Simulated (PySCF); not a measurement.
PySCF input file for CH6BNO, SMILES COBN, TDA-B3LYP/def2-SVPD. The structure is a stationary point at B3LYP-D3(BJ)/def2-SVP. One conformer was computed; it need not be the lowest.

```python
import numpy as np
from pyscf import gto, scf, dft, tdscf

mol = gto.M(
    atom='''
    B     0.67414287   -0.71691114   -0.00000000
    H     1.73857259   -1.28733842   -0.00000000
    O     0.70688862    0.64998622   -0.00000000
    C    -0.46817555    1.42177908    0.00000000
    H    -1.08902960    1.22972794    0.89571070
    H    -0.19107607    2.48671991    0.00000000
    H    -1.08902960    1.22972794   -0.89571070
    N    -0.51830936   -1.46530117    0.00000000
    H    -0.50707152   -2.47664273   -0.00000000
    H    -1.45097029   -1.07109497    0.00000000
    ''',
    basis='def2-SVPD',
    charge=0,
    spin=0,
    symmetry=True,
    max_memory=1600,
    verbose=4,
)
mf = dft.RKS(mol, xc='b3lyp').density_fit(auxbasis='def2-universal-jkfit')
mf.grids.level = 3
mf.conv_tol = 1e-9
mf.max_cycle = 100
mf.kernel()
mf.grids = dft.Grids(mol).set(level=1).build(with_non0tab=True)  # coarser grid for the response kernel
td = tdscf.TDA(mf)
td.singlet = True
td.nstates = 10
td.conv_tol = 1e-4
td.kernel(x0=td.get_init_guess(mf, 15))
td.analyze()
tt = tdscf.TDA(mf)
tt.singlet = False
tt.nstates = 4
tt.conv_tol = 1e-4
tt.kernel(x0=tt.get_init_guess(mf, 9))
tt.analyze(verbose=3)
```

It prints:

```
PySCF version 2.14.0

[INPUT] verbose = 4
[INPUT] num. atoms = 10
[INPUT] num. electrons = 32
[INPUT] charge = 0
[INPUT] spin (= nelec alpha-beta = 2S) = 0
[INPUT] symmetry True subgroup None
[INPUT] Mole.unit = angstrom
[INPUT] Symbol           X                Y                Z      unit          X                Y                Z       unit  Magmom
[INPUT]  1 B      0.674142870000  -0.716911140000   0.000000000000 AA    1.273945393128  -1.354765710250   0.000000000000 Bohr   0.0
[INPUT]  2 H      1.738572590000  -1.287338420000   0.000000000000 AA    3.285426042776  -2.432717043430   0.000000000000 Bohr   0.0
[INPUT]  3 O      0.706888620000   0.649986220000   0.000000000000 AA    1.335825892372   1.228295940541   0.000000000000 Bohr   0.0
[INPUT]  4 C     -0.468175550000   1.421779080000   0.000000000000 AA   -0.884723567718   2.686773070836   0.000000000000 Bohr   0.0
[INPUT]  5 H     -1.089029600000   1.229727940000   0.895710700000 AA   -2.057967685545   2.323849014326   1.692647909842 Bohr   0.0
[INPUT]  6 H     -0.191076070000   2.486719910000   0.000000000000 AA   -0.361081441258   4.699219578403   0.000000000000 Bohr   0.0
[INPUT]  7 H     -1.089029600000   1.229727940000  -0.895710700000 AA   -2.057967685545   2.323849014326  -1.692647909842 Bohr   0.0
[INPUT]  8 N     -0.518309360000  -1.465301170000   0.000000000000 AA   -0.979462738199  -2.769017901305   0.000000000000 Bohr   0.0
[INPUT]  9 H     -0.507071520000  -2.476642730000   0.000000000000 AA   -0.958226298367  -4.680176468095   0.000000000000 Bohr   0.0
[INPUT] 10 H     -1.450970290000  -1.071094970000   0.000000000000 AA   -2.741936462981  -2.024076146699   0.000000000000 Bohr   0.0

nuclear repulsion = 118.18858881839
point group symmetry = Cs
symmetry origin: [0.00000000e+00 1.18107879e-09 0.00000000e+00]
symmetry axis x: [1.00000000e+00 1.31919129e-09 9.43941977e-19]
symmetry axis y: [ 1.31919129e-09 -1.00000000e+00  6.83357685e-19]
symmetry axis z: [2.04988296e-18 6.83357789e-19 1.00000000e+00]
num. orbitals of irrep A' = 90
num. orbitals of irrep A" = 41
number of shells = 57
number of NR pGTOs = 183
number of NR cGTOs = 131
basis = def2-SVPD
ecp = {}


[settings echo left out]
init E= -196.696618748517
HOMO (A") = -0.339136534530836  LUMO (A") = -0.0396439761954414  gap/eV = 8.14961
cycle= 1 E= -196.41272851005  delta_E= 0.284  |g|= 0.658  |ddm|= 4.21
HOMO (A") = -0.156956947464534  LUMO (A') = 0.00961553467648546  gap/eV = 4.53267
cycle= 2 E= -196.263626624357  delta_E= 0.149  |g|=  1.1  |ddm|= 1.52
HOMO (A") = -0.275175137428716  LUMO (A') = 0.00394460801861074  gap/eV = 7.59524
cycle= 3 E= -196.499244261918  delta_E= -0.236  |g|= 0.109  |ddm|= 0.945
HOMO (A") = -0.284099906670018  LUMO (A') = 0.00260884152346463  gap/eV = 7.80174
cycle= 4 E= -196.501094926781  delta_E= -0.00185  |g|= 0.0514  |ddm|= 0.12
HOMO (A") = -0.279025752299981  LUMO (A') = 0.00395946013000259  gap/eV = 7.70042
cycle= 5 E= -196.501626279207  delta_E= -0.000531  |g|= 0.0118  |ddm|= 0.048
HOMO (A") = -0.279456237243212  LUMO (A') = 0.00374838213940087  gap/eV = 7.70639
cycle= 6 E= -196.501659203147  delta_E= -3.29e-05  |g|= 0.00201  |ddm|= 0.0152
HOMO (A") = -0.279666819997561  LUMO (A') = 0.0037154305983389  gap/eV = 7.71122
cycle= 7 E= -196.501660312549  delta_E= -1.11e-06  |g|= 0.000219  |ddm|= 0.00343
HOMO (A") = -0.279660048785132  LUMO (A') = 0.00372151934042364  gap/eV = 7.71121
cycle= 8 E= -196.501660324033  delta_E= -1.15e-08  |g|= 6.26e-05  |ddm|= 0.00054
HOMO (A") = -0.279662214935357  LUMO (A') = 0.00371944438974792  gap/eV = 7.71121
cycle= 9 E= -196.501660324951  delta_E= -9.18e-10  |g|= 2.09e-05  |ddm|= 0.000101
HOMO (A") = -0.279660914747546  LUMO (A') = 0.00372001787504939  gap/eV = 7.71119
Extra cycle  E= -196.501660324891  delta_E= 5.99e-11  |g|= 2.64e-05  |ddm|= 4.78e-05
converged SCF energy = -196.501660324891
tot grids = 35496


******** <class 'pyscf.tdscf.rks.TDA'> for <class 'pyscf.df.df_jk.DFSymAdaptedRKS'> ********
nstates = 10 singlet
deg_eia_thresh = 1.000e-03
wfnsym = None
conv_tol = 0.0001
eigh lindep = 1e-12
eigh level_shift = 0
eigh max_cycle = 100


Excitation energies (eV)
[6.71133098 7.65747447 7.81378524 7.87922106 8.13059055 8.19963066
 8.31412305 8.57320436 8.74843849 8.86354547]

** Singlet excitation energies and oscillator strengths **
Excited State   1:   A"      6.71133 eV    184.74 nm  f=0.0433
      16 -> 17        0.70129
Excited State   2:   A"      7.65747 eV    161.91 nm  f=0.0000
      14 -> 17        0.13250
      16 -> 18       -0.68347
Excited State   3:   A'      7.81379 eV    158.67 nm  f=0.0059
      15 -> 17       -0.70111
Excited State   4:   A"      7.87922 eV    157.36 nm  f=0.0013
      14 -> 17       -0.28144
      16 -> 20       -0.63947
Excited State   5:   A'      8.13059 eV    152.49 nm  f=0.1295
      16 -> 19        0.67096
Excited State   6:   A"      8.19963 eV    151.21 nm  f=0.0006
      14 -> 17        0.62214
      15 -> 19       -0.10585
      16 -> 18        0.12581
      16 -> 20       -0.28202
Excited State   7:   A"      8.31412 eV    149.12 nm  f=0.0048
      14 -> 17        0.10387
      15 -> 19        0.69172
Excited State   8:   A"      8.57320 eV    144.62 nm  f=0.0000
      14 -> 18        0.17897
      16 -> 21       -0.66887
Excited State   9:   A'      8.74844 eV    141.72 nm  f=0.0375
      13 -> 17        0.19684
      15 -> 18       -0.62522
      15 -> 20       -0.18925
      16 -> 23        0.10474
Excited State  10:   A'      8.86355 eV    139.88 nm  f=0.0215
      13 -> 17        0.49209
      15 -> 20        0.47473
      16 -> 23        0.11146

** Transition electric dipole moments (AU) **
state          X           Y           Z        Dip. S.      Osc.
  1        -0.0000      0.0000      0.5132      0.2634      0.0433
  2         0.0000      0.0000      0.0116      0.0001      0.0000
  3        -0.0694      0.1617     -0.0000      0.0309      0.0059
  4        -0.0000      0.0000      0.0813      0.0066      0.0013
  5        -0.2135     -0.7776      0.0000      0.6503      0.1295
  6        -0.0000      0.0000     -0.0552      0.0030      0.0006
  7        -0.0000      0.0000     -0.1543      0.0238      0.0048
  8        -0.0000     -0.0000      0.0033      0.0000      0.0000
  9         0.0778      0.4113     -0.0000      0.1752      0.0375
 10        -0.0809      0.3042      0.0000      0.0991      0.0215

** Transition velocity dipole moments (imaginary part, AU) **
state          X           Y           Z        Dip. S.      Osc.
  1        -0.0000      0.0000      0.1299      0.0169      0.0456
  2         0.0000      0.0000      0.0016      0.0000      0.0000
  3        -0.0250      0.0434     -0.0000      0.0025      0.0058
  4        -0.0000      0.0000      0.0441      0.0019      0.0045
  5         0.0163     -0.1361      0.0000      0.0188      0.0419
  6        -0.0000     -0.0000     -0.0012      0.0000      0.0000
  7        -0.0000      0.0000      0.0031      0.0000      0.0000
  8        -0.0000     -0.0000     -0.0319      0.0010      0.0022
  9         0.0097      0.1178     -0.0000      0.0140      0.0290
 10        -0.0360      0.0835      0.0000      0.0083      0.0169

** Transition magnetic dipole moments (imaginary part, AU) **
state          X           Y           Z
  1         0.3310     -0.3548      0.0000
  2        -0.4018     -0.0281      0.0000
  3         0.0000      0.0000     -0.7904
  4         0.1739      0.3868      0.0000
  5        -0.0000      0.0000      0.8365
  6        -0.5846      0.0556     -0.0000
  7        -0.1000     -0.9534      0.0000
  8         0.2029     -0.3785      0.0000
  9        -0.0000     -0.0000      0.2770
 10         0.0000      0.0000     -0.4494


******** <class 'pyscf.tdscf.rks.TDA'> for <class 'pyscf.df.df_jk.DFSymAdaptedRKS'> ********
nstates = 4 triplet
deg_eia_thresh = 1.000e-03
wfnsym = None
conv_tol = 0.0001
eigh lindep = 1e-12
eigh level_shift = 0
eigh max_cycle = 100


Excitation energies (eV)
[6.48483309 6.65274213 7.53157348 7.69926546]

** Triplet excitation energies and oscillator strengths **
Excited State   1:   A"      6.48483 eV    191.19 nm  f=0.0000
Excited State   2:   A'      6.65274 eV    186.37 nm  f=0.0000
Excited State   3:   A"      7.53157 eV    164.62 nm  f=0.0000
Excited State   4:   A"      7.69927 eV    161.03 nm  f=0.0000
```

The run converged.

Cost: roughly 60 core-seconds.
